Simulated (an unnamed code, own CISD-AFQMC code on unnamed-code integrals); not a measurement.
H4AlSi, SMILES `[AlH-][SiH3]` (excited triplet) (charge -1, multiplicity 3). This triplet is an excited state, 0.61 eV above the relaxed singlet at the level frozen-core CCSD(T)/aug-cc-pVTZ // B3LYP-D3(BJ)/def2-TZVPD (unnamed code).

Z-matrix (Å, degrees):
```
Si
H 1 1.5038
H 1 1.5127 2 102.29
H 1 1.5127 2 102.27 3 103.97
Al 1 2.4559 2 111.28 4 128.03
H 5 1.6231 1 119.80 2 179.84
```
Charge -1, spin multiplicity 3.

Frozen-core correlation energies in aug-cc-pVDZ at a geometry from B3LYP-D3(BJ)/def2-TZVPD, on an HF energy of -533.14313 Ha (<S^2> = 2.01). Wave-function levels are from the unnamed code, the walk from an own CISD-AFQMC code on the unnamed code integrals (time step 0.005/Ha, trial state from CCSD amplitudes, largest double 0.03).

```csv
level,correlation energy (mHa)
MP2,-174.5
CCSD,-218.2
CCSD(T),-224.9
```

Question: What correlation energy does phaseless AFQMC give, and where does it lie among these levels?

Answer: -226.4 ± 0.2 mHa (one standard error). AFQMC minus each level: MP2 -51.9 mHa, CCSD -8.2 mHa, CCSD(T) -1.5 mHa.
